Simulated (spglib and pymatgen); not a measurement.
Space group Fm-3m (No. 225); a = 11.9803 Å, b = 11.9803 Å, c = 11.9803 Å, α = 90.00°, β = 90.00°, γ = 90.00°

```csv
atom,site,symmetry,x,y,z
Cs,8c,-43m,0.2500,0.2500,0.2500
Li,4b,m-3m,0.5000,0.5000,0.5000
Y,4a,m-3m,0.0000,0.0000,0.0000
I,24e,4m.m,0.0000,0.0000,0.2514
```

**Question.** List all atoms of the conventional cell.

**Answer.** 40 atoms, in fractional coordinates:

| atom | x | y | z |
|---|---|---|---|
| Cs | 0.2500 | 0.2500 | 0.2500 |
| Cs | 0.2500 | 0.2500 | 0.7500 |
| Cs | 0.2500 | 0.7500 | 0.2500 |
| Cs | 0.2500 | 0.7500 | 0.7500 |
| Cs | 0.7500 | 0.2500 | 0.2500 |
| Cs | 0.7500 | 0.2500 | 0.7500 |
| Cs | 0.7500 | 0.7500 | 0.2500 |
| Cs | 0.7500 | 0.7500 | 0.7500 |
| Li | 0.0000 | 0.0000 | 0.5000 |
| Li | 0.0000 | 0.5000 | 0.0000 |
| Li | 0.5000 | 0.0000 | 0.0000 |
| Li | 0.5000 | 0.5000 | 0.5000 |
| Y | 0.0000 | 0.0000 | 0.0000 |
| Y | 0.0000 | 0.5000 | 0.5000 |
| Y | 0.5000 | 0.0000 | 0.5000 |
| Y | 0.5000 | 0.5000 | 0.0000 |
| I | 0.0000 | 0.0000 | 0.2514 |
| I | 0.0000 | 0.0000 | 0.7486 |
| I | 0.0000 | 0.2486 | 0.5000 |
| I | 0.0000 | 0.2514 | 0.0000 |
| I | 0.0000 | 0.5000 | 0.2486 |
| I | 0.0000 | 0.5000 | 0.7514 |
| I | 0.0000 | 0.7486 | 0.0000 |
| I | 0.0000 | 0.7514 | 0.5000 |
| I | 0.2486 | 0.0000 | 0.5000 |
| I | 0.2486 | 0.5000 | 0.0000 |
| I | 0.2514 | 0.0000 | 0.0000 |
| I | 0.2514 | 0.5000 | 0.5000 |
| I | 0.5000 | 0.0000 | 0.2486 |
| I | 0.5000 | 0.0000 | 0.7514 |
| I | 0.5000 | 0.2486 | 0.0000 |
| I | 0.5000 | 0.2514 | 0.5000 |
| I | 0.5000 | 0.5000 | 0.2514 |
| I | 0.5000 | 0.5000 | 0.7486 |
| I | 0.5000 | 0.7486 | 0.5000 |
| I | 0.5000 | 0.7514 | 0.0000 |
| I | 0.7486 | 0.0000 | 0.0000 |
| I | 0.7486 | 0.5000 | 0.5000 |
| I | 0.7514 | 0.0000 | 0.5000 |
| I | 0.7514 | 0.5000 | 0.0000 |

Structure: Materials Project mp-1112663, relaxed with DFT. Analysis: spglib and pymatgen, 0.01 Å.
